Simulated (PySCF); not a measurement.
Gas-phase reaction: BCl3.NH3 + 2 BH2 ⇌ 2 BH3 + BCl3 + NH

Energies from PySCF, thermal terms from the rigid-rotor harmonic-oscillator model, ideal gas at 1 bar. † marks an energy on the PBE0/def2-TZVP geometry and frequencies; other levels use their own. 6-31G* has spherical d functions here. Open shells (unrestricted): BH2 (multiplicity 2), NH (multiplicity 3); the rest are closed-shell singlets. B3LYP is the form with VWN-RPA correlation. Adducts (BCl3.NH3) have no counterpoise correction, and HF, PBE, BLYP, B3LYP and PBE0 lack dispersion. BCl3.NH3: computed as isolated molecules; such fragments, hydroxides, amides, oligomers or adducts are transient or little studied in the gas.

PBE0/def2-QZVP† gives ΔH°(298 K) = 68 kJ.

Task: What do r2SCAN/def2-TZVP†, B3LYP/6-31G*, HF/def2-TZVP† give?

Result: r2SCAN/def2-TZVP†: 70 kJ; B3LYP/6-31G*: 19 kJ; HF/def2-TZVP†: -53 kJ. For scale, ΔH°(298 K) is 68 kJ at this level, 46 kJ at ωB97M-V/def2-TZVP†, and runs from -66 to 151 kJ over the 20 levels computed.
